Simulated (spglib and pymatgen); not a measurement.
The cell below is in an arbitrary setting: basis, origin, orientation and order of atoms are not standard.

```cif
data_Eu2In4Rh2
_chemical_formula_sum 'Eu2 In4 Rh2'
_space_group_name_H-M_alt 'P 1'
_space_group_IT_number 1
_cell_length_a 9.81006
_cell_length_b 4.40527
_cell_length_c 9.13804
_cell_angle_alpha 61.179
_cell_angle_beta 34.588
_cell_angle_gamma 77.025
loop_
_space_group_symop_operation_xyz
  'x, y, z'
loop_
_atom_site_label
_atom_site_type_symbol
_atom_site_fract_x
_atom_site_fract_y
_atom_site_fract_z
_atom_site_occupancy
Eu1 Eu 0.97260 0.51836 0.02235 1
Eu2 Eu 0.72320 0.89366 0.77175 1
In1 In 0.15004 0.80483 0.14716 1
In2 In 0.54576 0.00269 0.25144 1
In3 In 0.15004 0.40933 0.54266 1
In4 In 0.54576 0.60719 0.64694 1
Rh1 Rh 0.27732 0.17072 0.21763 1
Rh2 Rh 0.41848 0.24130 0.57647 1
```

Problem. Reduce this cell to its standard setting and name the space group.

Solution. Orthorhombic, point group mmm, Pearson symbol oS16; the primitive cell holds 8 atoms. Sites, in one of the equivalent choices of origin:

Space group Cmcm (No. 63); a = 4.4053 Å, b = 10.4476 Å, c = 8.0061 Å, α = β = γ = 90.00°

```json
[
 {"atom": "Eu", "site": "4c", "symmetry": "m2m", "x": "0.0000", "y": "0.0624", "z": "0.2500"},
 {"atom": "In", "site": "8f", "symmetry": "m..", "x": "0.0000", "y": "0.3489", "z": "0.0523"},
 {"atom": "Rh", "site": "4c", "symmetry": "m2m", "x": "0.0000", "y": "0.2147", "z": "0.7500"}
]
```

Structure: Materials Project mp-21487, relaxed with DFT. (spglib and pymatgen; tolerance 0.01 Å.)
